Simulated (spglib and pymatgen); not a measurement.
Space group Cmcm (No. 63); a = 4.222 Å, b = 16.692 Å, c = 4.027 Å, α = β = γ = 90.00°

| atom | site | symmetry | x | y | z |
|---|---|---|---|---|---|
| Dy | 4c | m2m | 0.0000 | 0.0954 | 0.2500 |
| Sn | 4c | m2m | 0.0000 | 0.7416 | 0.2500 |
| Ge | 4c | m2m | 0.0000 | 0.4499 | 0.2500 |

Task: Generate every atomic position in the conventional cell.

Result: 12 atoms, in fractional coordinates:

```tsv
atom	x	y	z
Dy	0.0000	0.0954	0.2500
Dy	0.0000	0.9046	0.7500
Dy	0.5000	0.4046	0.7500
Dy	0.5000	0.5954	0.2500
Sn	0.0000	0.2584	0.7500
Sn	0.0000	0.7416	0.2500
Sn	0.5000	0.2416	0.2500
Sn	0.5000	0.7584	0.7500
Ge	0.0000	0.4499	0.2500
Ge	0.0000	0.5501	0.7500
Ge	0.5000	0.0501	0.7500
Ge	0.5000	0.9499	0.2500
```

The structure is the DFT-relaxed one (GGA, GGA+U or r2SCAN) of Materials Project entry mp-1080405. Analysis: spglib and pymatgen, 0.01 Å.
